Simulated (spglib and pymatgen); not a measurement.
Space group P6₃/m (No. 176); a = b = 9.901 Å, c = 3.576 Å, α = β = 90.00°, γ = 120.00°

| atom | site | symmetry | x | y | z |
|---|---|---|---|---|---|
| Ti | 6h | m.. | 0.6422 | 0.1312 | 0.2500 |
| Se | 6h | m.. | 0.3519 | 0.0488 | 0.2500 |
| Se | 2c | -6.. | 0.3333 | 0.6667 | 0.2500 |

All Ti atoms are moved by 0.15 Å along [001], the rest is kept.

Problem. Give the symmetry of the changed crystal and its independent sites.

Solution. Hexagonal, point group 6 (order 6, from 12), Pearson symbol hP14. (No energy is implied.) Sites in one of the equivalent settings:

Space group P6₃ (No. 173); a = 9.901 Å, b = 9.901 Å, c = 3.576 Å, α = 90.00°, β = 90.00°, γ = 120.00°

| atom | site | symmetry | x | y | z |
|---|---|---|---|---|---|
| Ti | 6c | 1 | 0.6422 | 0.1312 | 0.2919 |
| Se | 6c | 1 | 0.3519 | 0.0488 | 0.2500 |
| Se | 2b | 3.. | 0.3333 | 0.6667 | 0.2500 |

The structure is the DFT-relaxed one (GGA, GGA+U or r2SCAN) of Materials Project entry mp-9227. (spglib and pymatgen; tolerance 0.01 Å.)
